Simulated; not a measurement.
Cu2Te: one structure

```cif
data_Cu8Te4
_chemical_formula_sum 'Te4 Cu8'
_space_group_name_H-M_alt 'Fm-3m'
_space_group_IT_number 225
_space_group_name_Hall '-F 4 2 3'
_cell_length_a 6.17718
_cell_length_b 6.17718
_cell_length_c 6.17718
_cell_angle_alpha 90.000
_cell_angle_beta 90.000
_cell_angle_gamma 90.000
loop_
_atom_site_label
_atom_site_type_symbol
_atom_site_symmetry_multiplicity
_atom_site_Wyckoff_symbol
_atom_site_fract_x
_atom_site_fract_y
_atom_site_fract_z
_atom_site_occupancy
Te1 Te 4 a 0.00000 0.00000 0.00000 1
Cu1 Cu 8 c 0.25000 0.25000 0.25000 1
```

**Question.** List the strongest reflections for neutron radiation (λ = 1.5401 Å).

**Answer.** Simulated powder pattern, neutron, λ = 1.5401 Å (kinematic, ideal powder, no thermal factors, coherent scattering alone; the 30 strongest lines at most, above 1 %, up to 2θ = 90°):

```csv
2θ (°),d (Å),I/Imax (%),hkl
24.94,3.566,13,(111)
28.87,3.089,20,(200)
41.29,2.184,100,(220)
48.84,1.862,11,(311)
51.17,1.783,9.5,(222)
59.82,1.544,27,(400)
65.83,1.417,7.0,(331)
67.77,1.381,19,(420)
75.28,1.261,79,(422)
80.75,1.189,7.2,(511)+(333)
89.69,1.092,33,(440)
```

Relaxed structure: HSE06, not spin-polarised, no dispersion term. This is a model phase: the elements were set into a structure type, and it need not exist. Worked out with spglib and pymatgen to 0.01 Å.
